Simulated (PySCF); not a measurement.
Gas-phase reaction: 3 trisilylamine → 3 H3SiNH2 + 2 c-Si3H6

Energies from PySCF, thermal terms from the rigid-rotor harmonic-oscillator model, ideal gas at 1 bar. † marks an energy on the PBE0/def2-TZVP geometry and frequencies. MP2 and CCSD(T) freeze the core. All species are closed-shell singlets. B3LYP is the form with VWN-RPA correlation. H3SiNH2, c-Si3H6: computed as isolated molecules; such fragments, hydroxides, amides, oligomers or adducts are transient or little studied in the gas. MP2 isn't extrapolated to the basis-set limit. CCSD(T) isn't extrapolated to the basis-set limit.

B3LYP/def2-TZVP† gives ΔH°(298 K) = 578 kJ.

### Question
What do BLYP/def2-TZVP†, CCSD(T)/def2-SVP†, MP2/def2-TZVPP† give?

### Answer
BLYP/def2-TZVP†: 532 kJ; CCSD(T)/def2-SVP†: 612 kJ; MP2/def2-TZVPP†: 665 kJ. For scale, ΔH°(298 K) is 578 kJ at this level, 644 kJ at ωB97M-V/def2-TZVP†, and runs from 458 to 706 kJ over the 17 levels computed.
